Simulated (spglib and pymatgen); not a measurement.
Total pair distribution g(r) of the ideal crystal, all pairs weighted alike, broadened by a Gaussian of σ = 0.08 Å:

```
r (Å) | g(r)
      2.5 |  0.00
      2.6 | # 0.09
      2.7 | ########## 1.06
      2.8 | ########################## 2.82
      2.9 | #################### 2.11
      3.0 | ####################### 2.49
      3.1 | ############################## 3.21
      3.2 | ##################### 2.22
      3.3 | ###################### 2.36
      3.4 | ###################### 2.36
      3.5 | ######### 0.93
      3.6 | # 0.09
      3.7 | # 0.06
      3.8 | #### 0.45
      3.9 | ####### 0.77
      4.0 | ### 0.35
      4.1 | ###### 0.61
      4.2 | ########### 1.19
      4.3 | ######## 0.90
      4.4 | #### 0.45
      4.5 | # 0.14
      4.6 | #### 0.42
      4.7 | ########### 1.17
      4.8 | ############ 1.33
      4.9 | ######### 0.93
      5.0 | ########## 1.05
      5.1 | ########## 1.12
      5.2 | ########## 1.02
      5.3 | ########### 1.16
      5.4 | ######### 1.00
      5.5 | ######### 0.97
      5.6 | ########## 1.06
      5.7 | ############## 1.48
      5.8 | ######### 0.95
      5.9 | ############# 1.37
      6.0 | ############### 1.62
```

### Question
To which candidate does the pair distribution belong?
A. NdCuSn, P6₃mc (No. 186), a = b = 4.5831 Å, c = 7.6569 Å, α = β = 90.00°, γ = 120.00°
B. NdSnIr, P-62m (No. 189), a = b = 7.4437 Å, c = 4.1890 Å, α = β = 90.00°, γ = 120.00°
C. SnIr2Se5, P2/m (No. 10), a = 7.7271 Å, b = 3.7781 Å, c = 12.9218 Å, α = γ = 90.00°, β = 101.86°
D. NdSnAu, P6₃mc (No. 186), a = b = 4.7443 Å, c = 7.7075 Å, α = β = 90.00°, γ = 120.00°

### Answer
B, NdSnIr, P-62m (No. 189), a = b = 7.4437 Å, c = 4.1890 Å, α = β = 90.00°, γ = 120.00°

Other candidates: NdSnAu, DFT-relaxed, Materials Project mp-5646; NdCuSn, DFT-relaxed, Materials Project mp-20774; SnIr2Se5, DFT-relaxed, Materials Project mp-1195050.

Structure: Materials Project mp-1205749, relaxed with DFT. By spglib and pymatgen, symprec 0.01 Å.
